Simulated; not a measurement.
Isomers of C5H8: 1 is C1=CCCC1, 2 is C=CC(=C)C; one conformer of each (the lowest of an xTB search), B3LYP-D3(BJ)/def2-TZVP minima.
Isomer 1 (charge 0, multiplicity 1, Z-matrix in Å and degrees):
```
C
H 1 1.0896
H 1 1.0913 2 107.35
C 1 1.5472 2 112.74 3 -120.34
H 4 1.0925 1 112.42 2 95.23
H 4 1.0964 5 106.37 1 122.71
C 4 1.5075 5 112.93 6 121.18
C 7 1.3289 4 112.10 5 134.10
H 7 1.0824 8 125.00 4 -177.58
H 8 1.0824 7 125.00 9 0.00
C 8 1.5075 10 122.86 7 177.33
H 11 1.0925 8 112.93 10 48.26
H 11 1.0964 12 106.37 8 121.18
```
Isomer 2 (charge 0, multiplicity 1):
```json
[
 {"atom": "C", "x (Å)": "1.9831", "y (Å)": "0.0290", "z (Å)": "0.2395"},
 {"atom": "C", "x (Å)": "0.8569", "y (Å)": "-0.6672", "z (Å)": "0.4006"},
 {"atom": "C", "x (Å)": "-0.4866", "y (Å)": "-0.2210", "z (Å)": "0.0347"},
 {"atom": "C", "x (Å)": "-1.5351", "y (Å)": "-1.0229", "z (Å)": "0.2524"},
 {"atom": "C", "x (Å)": "-0.6503", "y (Å)": "1.1397", "z (Å)": "-0.5812"},
 {"atom": "H", "x (Å)": "2.9394", "y (Å)": "-0.3780", "z (Å)": "0.5391"},
 {"atom": "H", "x (Å)": "1.9920", "y (Å)": "1.0211", "z (Å)": "-0.1930"},
 {"atom": "H", "x (Å)": "0.9127", "y (Å)": "-1.6584", "z (Å)": "0.8408"},
 {"atom": "H", "x (Å)": "-1.4106", "y (Å)": "-2.0027", "z (Å)": "0.6967"},
 {"atom": "H", "x (Å)": "-2.5428", "y (Å)": "-0.7246", "z (Å)": "-0.0060"},
 {"atom": "H", "x (Å)": "-0.0795", "y (Å)": "1.2207", "z (Å)": "-1.5096"},
 {"atom": "H", "x (Å)": "-1.6965", "y (Å)": "1.3442", "z (Å)": "-0.8036"},
 {"atom": "H", "x (Å)": "-0.2828", "y (Å)": "1.9202", "z (Å)": "0.0897"}
]
```

No zero-point or thermal terms.

Programs: an electronic-structure code (Gaussian orbitals). Values without a source in brackets are computed.

Problem. What electronic energy of isomer 2 less that of isomer 1 does B3LYP/def2-TZVPP give?

Solution. 0.33 eV

Problem. What is the computed electronic energy of isomer 2 less that of isomer 1 (B97M-V/def2-TZVPP)?

Solution. 0.42 eV

Problem. Estimate the electronic energy of isomer 2 less that of isomer 1 that SVWN5/def2-TZVPP returns for this input.

Solution. 0.70 eV

The program is an electronic-structure code.
